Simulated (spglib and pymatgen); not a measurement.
Rb(CoSe)2: a form to analyse

This cell was written in a non-standard basis with a shifted origin.

```cif
data_Co2RbSe2
_chemical_formula_sum 'Co2 Rb1 Se2'
_space_group_name_H-M_alt 'P 1'
_space_group_IT_number 1
_cell_length_a 7.50595
_cell_length_b 7.50595
_cell_length_c 3.91743
_cell_angle_alpha 74.873
_cell_angle_beta 74.873
_cell_angle_gamma 30.254
loop_
_space_group_symop_operation_xyz
  'x, y, z'
loop_
_atom_site_label
_atom_site_type_symbol
_atom_site_fract_x
_atom_site_fract_y
_atom_site_fract_z
_atom_site_occupancy
Co1 Co 0.22726 0.23899 0.31140 1
Co2 Co 0.72726 0.73899 0.81140 1
Rb1 Rb 0.47726 0.48899 0.56140 1
Se1 Se 0.82134 0.83307 0.21732 1
Se2 Se 0.13318 0.14491 0.90548 1
```

Reduce this cell to its standard setting and name the space group.

Tetragonal, point group 4/mmm, Pearson symbol tI10; the primitive cell holds 5 atoms. Sites, in one of the equivalent choices of origin:

Space group I4/mmm (No. 139); a = 3.9174 Å, b = 3.9174 Å, c = 13.9522 Å, α = 90.00°, β = 90.00°, γ = 90.00°

```json
[
 {"atom": "Rb", "site": "2a", "symmetry": "4/mmm", "x": "0.0000", "y": "0.0000", "z": "0.0000"},
 {"atom": "Co", "site": "4d", "symmetry": "-4m2", "x": "0.0000", "y": "0.5000", "z": "0.2500"},
 {"atom": "Se", "site": "4e", "symmetry": "4mm", "x": "0.0000", "y": "0.0000", "z": "0.3441"}
]
```

Coordinates from mp-570091 of the Materials Project (computed, not measured). Analysis: spglib and pymatgen, 0.01 Å.
